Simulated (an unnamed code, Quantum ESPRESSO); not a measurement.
# Ti2NOF MXene, 1 layer in an electric field, part 6 of 6

Aim: how Ti2NOF MXene, 1 layer screens a field along its normal, and what the field does to its bands.

Quantum ESPRESSO 7.5; plane-wave DFT, PBEsol, GBRV ultrasoft pseudopotentials; geometry and cross-check by the unnamed code with PAW datasets.

So far. Step 14 (Density by pp.x): The density integrates to 42.000 electrons, as the 42 of the input ask. Step 19 (Cross-check with the unnamed code: field 0.1 V/Å): At 0.1 V/Å the unnamed code's dipole is -0.0413 e Å against -0.0411 from pw.x, under another functional.

## Step 22: Ground state, with eopreg = 0.06

How much does a setting matter? One run is repeated with a change.

Level of this step: plane-wave DFT, PBEsol, GBRV ultrasoft pseudopotentials (Quantum ESPRESSO 7.5).

File f1.w0.in:

```
&control
  prefix = 'f1.w0'
  outdir = './out'
  pseudo_dir = './pseudo'
  calculation = 'scf'
  tprnfor = .true.
  tefield = .true.
  dipfield = .true.
/
&system
  ibrav = 0
  nat = 5
  ntyp = 4
  ecutwfc = 40
  ecutrho = 200
  occupations = 'smearing'
  smearing = 'fd'
  degauss = 0.004
  edir = 3
  emaxpos = 0.97
  eopreg = 0.06
  eamp = 0.00194469
/
&electrons
  conv_thr = 1e-09
  mixing_beta = 0.4
  electron_maxstep = 120
  mixing_mode = 'plain'
/
ATOMIC_SPECIES
  F   18.9984  f_pbesol_v1.4.uspp.F.UPF
  Ti  47.8670  ti_pbesol_v1.4.uspp.F.UPF
  N   14.0070  n_pbesol_v1.2.uspp.F.UPF
  O   15.9990  o_pbesol_v1.2.uspp.F.UPF
CELL_PARAMETERS angstrom
  3.00285957785553 -0.00000000000000 -0.00000000000000
  -1.50142978892776 2.60055267842030 0.00000000000000
  -0.00000000000000 -0.00000000000000 21.54411380250000
ATOMIC_POSITIONS crystal
  F   0.333333333333 0.666666666667 0.386786785172
  Ti  0.666666666667 0.333333333333 0.445737268645
  N   0.000000000000 0.000000000000 0.497940031310
  Ti  0.333333333333 0.666666666667 0.556866886110
  O   0.666666666667 0.333333333333 0.600712570563
K_POINTS automatic
  12 12 1 0 0 0
```

Run with:

```
> OMP_NUM_THREADS=1 mpirun -n 4 pw.x -nk 4 -in f1.w0.in > f1.w0.out
```

What it wrote:

```text
[banner, memory and clock lines left out]
Program PWSCF v.7.5 starts
[citation notice left out]

[...]
bravais-lattice index     =            0
     lattice parameter (alat)  =       5.6746  a.u.
     unit-cell volume          =    1135.3399 (a.u.)^3
     number of atoms/cell      =            5
     number of atomic types    =            4
     number of electrons       =        42.00
     number of Kohn-Sham states=           25
     kinetic-energy cutoff     =      40.0000  Ry
     charge density cutoff     =     200.0000  Ry
     scf convergence threshold =      1.0E-09
     mixing beta               =       0.4000
     number of iterations used =            8  plain     mixing
     Exchange-correlation= SLA  PW   PSX  PSC
                           (   1   4  10   8   0   0   0)

[...]
PseudoPot. # 1 for F  read from file:
     ./pseudo/f_pbesol_v1.4.uspp.F.UPF
     Pseudo is Ultrasoft, Zval =  7.0
     Generated by new atomic code, or converted to UPF format
     Using radial grid of  799 points,  4 beta functions with:
                l(1) =   0
                l(2) =   0
                l(3) =   1
                l(4) =   1
     Q(r) pseudized with  8 coefficients,  rinner =    0.950   0.950   0.950

     PseudoPot. # 2 for Ti read from file:
     ./pseudo/ti_pbesol_v1.4.uspp.F.UPF
     Pseudo is Ultrasoft + core correction, Zval = 12.0
     Generated by new atomic code, or converted to UPF format
     Using radial grid of  851 points,  6 beta functions with:
                l(1) =   0
                l(2) =   0
                l(3) =   1
                l(4) =   1
                l(5) =   2
                l(6) =   2
     Q(r) pseudized with  6 coefficients,  rinner =    1.000   1.000   1.000
                                                       1.000   1.000

     PseudoPot. # 3 for N  read from file:
     ./pseudo/n_pbesol_v1.2.uspp.F.UPF
     Pseudo is Ultrasoft + core correction, Zval =  5.0
     Generated by new atomic code, or converted to UPF format
     Using radial grid of  729 points,  4 beta functions with:
                l(1) =   0
                l(2) =   0
                l(3) =   1
                l(4) =   1
     Q(r) pseudized with  8 coefficients,  rinner =    0.900   0.900   0.900

     PseudoPot. # 4 for O  read from file:
     ./pseudo/o_pbesol_v1.2.uspp.F.UPF
     Pseudo is Ultrasoft + core correction, Zval =  6.0
     Generated by new atomic code, or converted to UPF format
     Using radial grid of  737 points,  5 beta functions with:
                l(1) =   0
                l(2) =   0
                l(3) =   1
                l(4) =   1
                l(5) =   2
     Q(r) pseudized with  8 coefficients,  rinner =    0.900   0.900   0.900
                                                       0.900   0.900

     atomic species   valence    mass     pseudopotential
     F                 7.00    18.99840     F ( 1.00)
     Ti               12.00    47.86700     Ti( 1.00)
     N                 5.00    14.00700     N ( 1.00)
     O                 6.00    15.99900     O ( 1.00)

     No symmetry found

[...]
number of k points=    74  Fermi-Dirac smearing, width (Ry)=  0.0040
[...]
Dense  grid:    54177 G-vectors     FFT dimensions: (  25,  25, 192)

     Smooth grid:    38863 G-vectors     FFT dimensions: (  24,  24, 180)

     Check: negative core charge=   -0.000002

     Initial potential from superposition of free atoms

     starting charge      39.9999, renormalised to      42.0000

     negative rho (up, down):  4.756E-03 0.000E+00

     Adding external electric field

     Computed dipole along edir(3) :
        Dipole                0.4518 Ry au,          1.1485 Debye
        Dipole field          0.0050 Ry au,

        E field amplitude [Ha a.u.]:  1.9447E-03
        Potential amp.       -0.2339 Ry
        Total length         38.2697 bohr

     Starting wfcs are   32 randomized atomic wfcs

     Self-consistent Calculation

     iteration #  1     ecut=    40.00 Ry     beta= 0.40
     Davidson diagonalization with overlap
     ethr =  1.00E-02,  avg # of iterations =  2.3

     negative rho (up, down):  4.162E-03 0.000E+00

     Adding external electric field

     Computed dipole along edir(3) :
        Dipole               -2.8364 Ry au,         -7.2095 Debye
        Dipole field         -0.0314 Ry au,

        E field amplitude [Ha a.u.]:  1.9447E-03
        Potential amp.        2.5518 Ry
        Total length         38.2697 bohr

     total energy              =    -337.02980165 Ry
     estimated scf accuracy    <       5.29529194 Ry

     iteration #  2     ecut=    40.00 Ry     beta= 0.40
[...]
negative rho (up, down):  2.481E-03 0.000E+00

[...]
Dipole                1.4198 Ry au,          3.6089 Debye
[...]
E field amplitude [Ha a.u.]:  1.9447E-03
[...]
total energy              =    -322.70136632 Ry
     estimated scf accuracy    <     514.83386800 Ry

     iteration #  3     ecut=    40.00 Ry     beta= 0.40
[...]
negative rho (up, down):  2.738E-03 0.000E+00

[...]
Dipole                1.0437 Ry au,          2.6528 Debye
[...]
E field amplitude [Ha a.u.]:  1.9447E-03
[...]
total energy              =    -339.66101706 Ry
     estimated scf accuracy    <       1.01343903 Ry

     iteration #  4     ecut=    40.00 Ry     beta= 0.40
[...]
negative rho (up, down):  2.504E-03 0.000E+00

[...]
Dipole                1.0709 Ry au,          2.7219 Debye
[...]
E field amplitude [Ha a.u.]:  1.9447E-03
[...]
total energy              =    -339.74837146 Ry
     estimated scf accuracy    <       0.96314755 Ry

     iteration #  5     ecut=    40.00 Ry     beta= 0.40
[...]
negative rho (up, down):  2.509E-03 0.000E+00

[...]
Dipole                0.9533 Ry au,          2.4230 Debye
[...]
E field amplitude [Ha a.u.]:  1.9447E-03
[...]
total energy              =    -339.78378963 Ry
     estimated scf accuracy    <       0.17047417 Ry

     iteration #  6     ecut=    40.00 Ry     beta= 0.40
[...]
negative rho (up, down):  2.418E-03 0.000E+00

[...]
Dipole                0.7970 Ry au,          2.0258 Debye
[...]
E field amplitude [Ha a.u.]:  1.9447E-03
[...]
total energy              =    -339.77711027 Ry
     estimated scf accuracy    <       0.09761627 Ry

[...]
iteration # 19     ecut=    40.00 Ry     beta= 0.40
[...]
negative rho (up, down):  4.244E-03 0.000E+00

[...]
Dipole               -0.0777 Ry au,         -0.1975 Debye
[...]
E field amplitude [Ha a.u.]:  1.9447E-03
[...]
total energy              =    -339.74820809 Ry
     estimated scf accuracy    <       0.00000002 Ry

     iteration # 20     ecut=    40.00 Ry     beta= 0.40
[...]
negative rho (up, down):  4.244E-03 0.000E+00

[...]
Dipole               -0.0777 Ry au,         -0.1975 Debye
[...]
E field amplitude [Ha a.u.]:  1.9447E-03
[...]
total energy              =    -339.74820810 Ry
     estimated scf accuracy    <       0.00000001 Ry

     iteration # 21     ecut=    40.00 Ry     beta= 0.40
[...]
negative rho (up, down):  4.244E-03 0.000E+00

[...]
Dipole               -0.0777 Ry au,         -0.1975 Debye
[...]
E field amplitude [Ha a.u.]:  1.9447E-03
[...]
total energy              =    -339.74820810 Ry
     estimated scf accuracy    <          3.4E-09 Ry

     iteration # 22     ecut=    40.00 Ry     beta= 0.40
[...]
negative rho (up, down):  4.244E-03 0.000E+00

[...]
Dipole               -0.0777 Ry au,         -0.1975 Debye
[...]
E field amplitude [Ha a.u.]:  1.9447E-03
[...]
End of self-consistent calculation

          k = 0.0000 0.0000 0.0000 (  4869 PWs)   bands (ev):

   -57.4665 -57.3714 -34.0726 -33.7116 -33.6026 -33.6026 -33.5565 -33.5565
   -25.1898 -18.5691 -15.5277  -7.6449  -6.5637  -6.5637  -5.7603  -5.0344
    -5.0344  -3.3541  -3.0278  -3.0278   0.2226   0.2226   0.7216   1.4446
     1.4446

          k = 0.0000 0.0962 0.0000 (  4858 PWs)   bands (ev):

   -57.4614 -57.3675 -34.0595 -33.7243 -33.6259 -33.6123 -33.5907 -33.5613
   -25.1739 -18.5169 -15.5078  -7.5868  -6.6862  -6.5608  -5.6827  -5.1451
    -4.9956  -3.5511  -3.1253  -3.0190   0.1218   0.3225   0.7377   1.4392
     1.5195

[...]
the Fermi energy is     0.2758 ev

!    total energy              =    -339.74820810 Ry
     estimated scf accuracy    <          1.9E-11 Ry
     smearing contrib. (-TS)   =      -0.00169821 Ry
     internal energy E=F+TS    =    -339.74650989 Ry

     The total energy is F=E-TS. E is the sum of the following terms:
     one-electron contribution =   -3033.57113747 Ry
     hartree contribution      =    1519.02945696 Ry
     xc contribution           =     -57.63369180 Ry
     ewald contribution        =    1232.42849336 Ry
     electric field correction =       0.00036906 Ry

     convergence has been achieved in  22 iterations

     negative rho (up, down):  4.244E-03 0.000E+00

     Forces acting on atoms (cartesian axes, Ry/au):

     atom    1 type  1   force =    -0.00000001   -0.00000000    0.01107023
     atom    2 type  2   force =     0.00000001    0.00000000    0.00501742
     atom    3 type  3   force =     0.00000000   -0.00000002   -0.00044582
     atom    4 type  2   force =    -0.00000001   -0.00000002   -0.00274031
     atom    5 type  4   force =     0.00000001    0.00000004   -0.01290152

     Total force =     0.017941     Total SCF correction =     0.000017

[...]
```

Beside the run it was changed from:

```csv
quantity,this run,unchanged run,difference
dipole along the normal (e·Å),-0.04112,-0.04110,-2.1e-5
free energy (eV),-4622.510,-4622.510,2.7e-7
SCF iterations,22,10,
```

The free energy moves by +5.4e-05 meV an atom.

This run starts from superposed atoms, the unchanged one from a saved density, so their iteration counts don't compare.

The physical values in this table move by up to 0.051 %.

## Step 23: By hand

α = Δp/E = (-0.04110 − (-0.06392)) e Å / 0.1 V/Å = 0.2282 e Å²/V; times e/(4πε₀) = 14.40 V Å this is 3.286 Å³. With A = 7.809 Å², 4πα/A = 5.287 Å.

## Step 24: Outcome

| Quantity | Value |
| --- | --- |
| polarisability along the normal, a cell | 3.29 Å³ |
| sheet polarisability 4πα/A | 5.29 Å |
| dipole without a field | -0.0639 e·Å |
| gap along the path at 0 V/Å | none, the bands overlap |
| gap along the path at 0.2 V/Å | none, the bands overlap |
| gap along the path at 0.3 V/Å | none, the bands overlap |

What this shows: The sheet answers a field with a polarisability of 3.29 Å³ a cell, or 4πα/A = 5.29 Å (PBEsol, GBRV ultrasoft). In pw.x the dipole follows the field linearly over the range tried. A perfect conductor 5.29 Å thick would screen alike; the outer atoms lie 4.61 Å apart. At 0.1 V/Å the sheet takes 0.529 eV off the potential drop. Quantum ESPRESSO and the unnamed code give 3.286 and 3.278 Å³ for the polarisability (pw.x from 0 and 0.1 V/Å, the unnamed code from ±0.1 V/Å, under PBE), which agree. The ions stay at their zero-field places, so this is the electrons' response alone. Without a field the sheet has no gap. The runs have no spin polarisation, although Ti can carry a moment.

[Logs are printed without paths, hosts, clocks, repeated set-up lines and the standing remarks that a program may print on its own settings, such as how far it seeks lower states.]

[Hosts, paths, dates, database ids (printed as entryN), source tags and the programs' standing remarks are cut or masked in the printed files.]

[Maps of the electrostatic potential energy from the unnamed code leave out the sawtooth potential of an applied field or a dipole correction, so their vacuum need not be flat; planar profiles and work functions include it.]
